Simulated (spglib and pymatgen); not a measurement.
Simulated powder pattern, Co Kα, λ = 1.79026 Å (kinematic, ideal powder, no thermal factors, no anomalous dispersion; the 14 strongest lines at most, above 1 %, up to 2θ = 90°):

```csv
2θ (°),I/Imax (%)
22.43,44
31.93,88
33.49,100
36.55,57
40.68,25
42.03,67
45.78,28
46.94,66
50.40,47
54.77,55
57.90,27
75.90,27
76.77,23
85.55,40
```

Task: To which candidate does the pattern belong?
(A) SnO, P4/nmm, origin choice 1 (No. 129), a = b = 3.8137 Å, c = 4.8869 Å, α = β = γ = 90.00°
(B) SnS2, P-3m1 (No. 164), a = b = 3.6743 Å, c = 6.2288 Å, α = β = 90.00°, γ = 120.00°
(C) Li2Sn5, P4/mbm (No. 127), a = b = 10.2924 Å, c = 3.1072 Å, α = β = γ = 90.00°
(D) LiBr, Fm-3m (No. 225), a = b = c = 5.4454 Å, α = β = γ = 90.00°

Result: C, Li2Sn5, P4/mbm (No. 127), a = b = 10.2924 Å, c = 3.1072 Å, α = β = γ = 90.00°

Other candidates: SnO, DFT-relaxed, Materials Project mp-2097; SnS2, DFT-relaxed, Materials Project mp-1170; LiBr, DFT-relaxed, Materials Project mp-23259.

Structure: Materials Project mp-7924, relaxed with DFT. Worked out with spglib and pymatgen to 0.01 Å.
